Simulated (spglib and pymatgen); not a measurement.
**Ca4ZnAg3 structure problem**

Space group Pmm2 (No. 25); a = 4.2750 Å, b = 4.4468 Å, c = 11.3074 Å, α = 90.00°, β = 90.00°, γ = 90.00°

| atom | site | symmetry | x | y | z |
|---|---|---|---|---|---|
| Ca | 1d | mm2 | 0.5000 | 0.5000 | 0.1438 |
| Ca | 1b | mm2 | 0.0000 | 0.5000 | 0.6427 |
| Ca | 1a | mm2 | 0.0000 | 0.0000 | 0.3575 |
| Ca | 1c | mm2 | 0.5000 | 0.0000 | 0.8568 |
| Zn | 1d | mm2 | 0.5000 | 0.5000 | 0.4325 |
| Ag | 1b | mm2 | 0.0000 | 0.5000 | 0.9248 |
| Ag | 1a | mm2 | 0.0000 | 0.0000 | 0.0753 |
| Ag | 1c | mm2 | 0.5000 | 0.0000 | 0.5666 |

**Question.** Compute the powder pattern for Cu Kα1 radiation (λ = 1.54056 Å).

**Answer.** Simulated powder pattern, Cu Kα1, λ = 1.54056 Å (kinematic, ideal powder, no thermal factors, no anomalous dispersion; the 30 strongest lines at most, above 1 %, up to 2θ = 90°):

```
2θ (°)   d (Å)  I/Imax (%)          hkl
------  ------  ----------  -----------
7.81    11.307         3.8        (001)
15.66    5.654          31        (002)
22.21    3.999          41        (101)
25.46    3.495          10        (012)
30.03    2.973          55        (111)
31.62    2.827          22  (103)+(004)
37.67    2.386         100  (113)+(014)
40.54    2.223          20        (020)
42.24    2.138          18        (200)
43.71    2.069         4.7        (022)
45.32    1.999         4.2        (202)
45.33    1.999         4.3        (105)
46.71    1.943          11        (121)
49.97    1.824         3.4        (212)
49.98    1.823         3.2        (115)
52.30    1.748         9.8  (123)+(024)
52.71    1.735         5.0        (016)
53.72    1.705         3.0        (204)
57.87    1.592          18        (214)
59.98    1.541          12        (220)
61.30    1.511          11        (107)
62.41    1.487         3.1        (222)
62.42    1.487         3.2        (125)
67.31    1.390         4.7        (131)
69.74    1.347         4.2        (311)
69.75    1.347         4.0        (216)
71.85    1.313          13  (133)+(034)
74.21    1.277         8.2        (313)
76.10    1.250          11        (127)
87.04    1.119         5.4        (234)
```

Structure: Materials Project mp-1227017, relaxed with DFT. By spglib and pymatgen, symprec 0.01 Å.
